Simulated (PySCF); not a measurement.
Gas-phase reaction: 2 TaCl3NH + 2 NO → 2 TaOCl3 + 4 N + H2

Method: PySCF energies (xtb for GFN2) plus ideal-gas RRHO corrections (1 bar). † marks an energy on the PBE0/def2-TZVP geometry and frequencies; other levels use their own. MP2 and CCSD(T) freeze the core. Open shells (unrestricted): NO (multiplicity 2, electronic degeneracy 4), N (multiplicity 4); the rest are closed-shell singlets. GFN2 has no spin-polarisation term. Spin-orbit splitting is ignored; it lowers the true energy and changes the entropy of NO. B3LYP is the form with VWN-RPA correlation. Ta: scalar-relativistic def2 core potential, no spin-orbit coupling. TaCl3NH: computed as isolated molecules; such fragments, hydroxides, amides, oligomers or adducts are transient or little studied in the gas. MP2 isn't extrapolated to the basis-set limit; its ΔH°(298 K) is 1019.4 kJ in def2-SVP and 1100.9 kJ in def2-TZVPP. CCSD(T) isn't extrapolated to the basis-set limit; its ΔH°(298 K) is 997.0 kJ in def2-SVP and 1054.6 kJ in def2-TZVPP. The harmonic model lacks anharmonicity and excited electronic states, which grow with temperature; levels with a mode under 35 cm⁻¹ are left out. Soft modes under 120 cm⁻¹ make the harmonic entropy rough for TaCl3NH, TaOCl3.

| level | ΔE electronic, kJ | ΔH°(298 K), kJ | ΔS°(298 K), J/K | ΔG°(2500 K), kJ |
|---|---|---|---|---|
| B3LYP/def2-TZVP† | 1233 | 1192 | 310 | 356 |
| CCSD(T)/def2-TZVPP† | 1095 | 1055 | 310 | 218 |
| GFN2-xTB | 2474 | 2431 | 308 | 1594 |
| MP2/def2-SVP† | 1060 | 1019 | 310 | 183 |
| LDA/def2-TZVP† | 1603 | 1562 | 310 | 726 |
ΔH° is lowest at MP2/def2-SVP† and highest at GFN2-xTB. No reference value is set beside these.
